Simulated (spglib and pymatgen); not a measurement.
Space group P-62m (No. 189); a = b = 7.085 Å, c = 4.230 Å, α = β = 90.00°, γ = 120.00°

| atom | site | symmetry | x | y | z |
|---|---|---|---|---|---|
| Li | 3g | m2m | 0.7670 | 0.7670 | 0.5000 |
| Y | 3f | m2m | 0.0000 | 0.5782 | 0.0000 |
| Ge | 2d | -6.. | 0.3333 | 0.6667 | 0.5000 |
| Ge | 1a | -62m | 0.0000 | 0.0000 | 0.0000 |

In the conventional cell, repeated periodically, the Li atom at (0.7670, 0.7670, 0.5000) of the first cell is removed; no atom relaxes.

Q: Give the symmetry of the changed crystal and its independent sites.

A: Orthorhombic, point group mm2 (order 4, from 12), Pearson symbol oS16. Sites in one of the equivalent settings:

Space group Amm2 (No. 38); a = 4.2301 Å, b = 12.2717 Å, c = 7.0851 Å, α = 90.00°, β = 90.00°, γ = 90.00°

```csv
atom,site,symmetry,x,y,z
Li,4e,m..,0.5000,0.1165,0.1165
Y,4d,m..,0.0000,0.2891,0.2891
Y,2a,mm2,0.0000,0.0000,0.4218
Ge,4e,m..,0.5000,0.1667,0.5000
Ge,2a,mm2,0.0000,0.0000,0.0000
```

The structure is the DFT-relaxed one (GGA, GGA+U or r2SCAN) of Materials Project entry mp-14209. By spglib and pymatgen, symprec 0.01 Å.
